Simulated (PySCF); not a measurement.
Homolysis of single bonds, series Al Cl-NH2. All species are isolated molecules in the gas phase. Strings in code marks are SMILES.

Method: PySCF with r2SCAN-D4/def2-TZVP. 

```json
[
 {"species": "whole molecule (`[Al]([Cl])([Cl])[Cl]`)", "dipole moment (D)": "0.00"},
 {"species": "radical fragment (`[Cl]`)", "dipole moment (D)": "___"},
 {"species": "radical fragment (`[Cl][Al][Cl]`)", "dipole moment (D)": "1.43"},
 {"species": "whole molecule (`[NH2][Al]([Cl])[Cl]`)", "dipole moment (D)": "2.36"},
 {"species": "radical fragment (`[NH2]`)", "dipole moment (D)": "1.95"},
 {"species": "radical fragment (`[Al]([NH2])[NH2]`)", "dipole moment (D)": "0.87"},
 {"species": "whole molecule (`[NH2][Al]([NH2])[NH2]`)", "dipole moment (D)": "0.00"}
]
```

Q: Some entries are withheld; supply them.

A: 
- radical fragment (`[Cl]`), dipole moment (D): 0.00
